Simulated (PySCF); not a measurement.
Gas-phase reaction: Si(OH)4 = H2SiO + 2 O + H2O

Method: PySCF energies (xtb for GFN2) plus ideal-gas RRHO corrections (1 bar). † marks an energy on the PBE0/def2-TZVP geometry and frequencies; other levels use their own. MP2 and CCSD(T) freeze the core. 6-31G* has spherical d functions here. Open shells (unrestricted): O (multiplicity 3, electronic degeneracy 9); the rest are closed-shell singlets. GFN2 has no spin-polarisation term. Spin-orbit splitting is ignored; it lowers the true energy and changes the entropy of O. B3LYP is the form with VWN-RPA correlation. H2SiO: computed as isolated molecules; such fragments, hydroxides, amides, oligomers or adducts are transient or little studied in the gas. MP2 isn't extrapolated to the basis-set limit; its ΔH°(298 K) is 1419.7 kJ in def2-SVP and 1527.5 kJ in def2-TZVPP. CCSD(T) isn't extrapolated to the basis-set limit; its ΔH°(298 K) is 1342.2 kJ in def2-SVP and 1448.6 kJ in def2-TZVPP. The harmonic model lacks anharmonicity and excited electronic states, which grow with temperature; levels with a mode under 35 cm⁻¹ are left out. Internal rotation in Si(OH)4 is treated as a harmonic vibration of one conformer, which makes the entropy rough. Warning, large T1 diagnostic: H2SiO (CCSD(T)/def2-SVP†, CCSD(T)/def2-TZVPP†).

```
level                ΔE electronic, kJ  ΔH°(298 K), kJ  ΔS°(298 K), J/K  ΔG°(1600 K), kJ
-------------------  -----------------  --------------  ---------------  ---------------
B3LYP/6-31G*                      1418            1384              420              727
B3LYP/def2-TZVP†                  1470            1434              418              781
CCSD(T)/def2-SVP†                 1378            1342              418              689
CCSD(T)/def2-TZVPP†               1485            1449              418              795
GFN2-xTB                          1964            1931              414             1285
M06-2X/def2-TZVP†                 1563            1527              418              873
MP2/def2-SVP†                     1456            1420              418              766
MP2/def2-TZVPP†                   1564            1528              418              874
PBE0/def2-QZVP†                   1508            1472              418              819
ωB97X-V/def2-TZVP†                1519            1483              418              829
```
ΔH° is lowest at CCSD(T)/def2-SVP† and highest at GFN2-xTB. No reference value is set beside these.
